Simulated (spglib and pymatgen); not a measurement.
RbFeF$_{4}$ in P4/mmm

Space group P4/mmm (No. 123); a = 3.8941 Å, b = 3.8941 Å, c = 6.3781 Å, α = 90.00°, β = 90.00°, γ = 90.00°

```json
[
 {"atom": "Rb", "site": "1a", "symmetry": "4/mmm", "x": "0.0000", "y": "0.0000", "z": "0.0000"},
 {"atom": "Fe", "site": "1d", "symmetry": "4/mmm", "x": "0.5000", "y": "0.5000", "z": "0.5000"},
 {"atom": "F", "site": "2h", "symmetry": "4mm", "x": "0.5000", "y": "0.5000", "z": "0.2040"},
 {"atom": "F", "site": "2e", "symmetry": "mmm.", "x": "0.0000", "y": "0.5000", "z": "0.5000"}
]
```

Q: Describe the stacking of atomic layers parallel to (101) and the surface mesh of an ideal cut.

A: Surface mesh 3.894 Å × 7.473 Å, angle 90.0°, area 29.10 Å². The stacking repeats (up to a lateral shift) every 3.324 Å. Layers (atoms within 0.1 Å grouped), per mesh:

| layer | height (Å) | atoms | formal charge | gap to next (Å) |
|---|---|---|---|---|
| 1 | 0.00 | F | -1 | 0.68 |
| 2 | 0.68 | F | -1 | 0.68 |
| 3 | 1.36 | F | -1 | 0.98 |
| 4 | 2.34 | Rb F Fe | +3 | 0.98 |

With formal charges Rb +1, Fe +3, F -1: every repeat unit of whole layers carries a dipole, Tasker type III (polar); the ideal cut needs charge compensation.

Structure: Materials Project mp-556646, relaxed with DFT. Worked out with spglib and pymatgen to 0.01 Å.
